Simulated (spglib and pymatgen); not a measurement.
```cif
data_OsV
_chemical_formula_sum 'V1 Os1'
_space_group_name_H-M_alt 'Pm-3m'
_space_group_IT_number 221
_space_group_name_Hall '-P 4 2 3'
_cell_length_a 3.01657
_cell_length_b 3.01657
_cell_length_c 3.01657
_cell_angle_alpha 90.000
_cell_angle_beta 90.000
_cell_angle_gamma 90.000
loop_
_atom_site_label
_atom_site_type_symbol
_atom_site_symmetry_multiplicity
_atom_site_Wyckoff_symbol
_atom_site_fract_x
_atom_site_fract_y
_atom_site_fract_z
_atom_site_occupancy
V1 V 1 a 0.00000 0.00000 0.00000 1
Os1 Os 1 b 0.50000 0.50000 0.50000 1
```

Task: Compute the powder pattern for Cu Kα radiation (λ = 1.54184 Å).

Result: Simulated powder pattern, Cu Kα, λ = 1.54184 Å (kinematic, ideal powder, no thermal factors, no anomalous dispersion; the 30 strongest lines at most, above 1 %, up to 2θ = 90°):

```json
[
 {"2θ (°)": "29.61", "I/Imax (%)": "43", "hkl": "(100)"},
 {"2θ (°)": "42.37", "I/Imax (%)": "100", "hkl": "(110)"},
 {"2θ (°)": "52.55", "I/Imax (%)": "13", "hkl": "(111)"},
 {"2θ (°)": "61.48", "I/Imax (%)": "17", "hkl": "(200)"},
 {"2θ (°)": "69.70", "I/Imax (%)": "18", "hkl": "(210)"},
 {"2θ (°)": "77.51", "I/Imax (%)": "34", "hkl": "(211)"}
]
```

Coordinates from mp-12778 of the Materials Project (computed, not measured). Worked out with spglib and pymatgen to 0.01 Å.
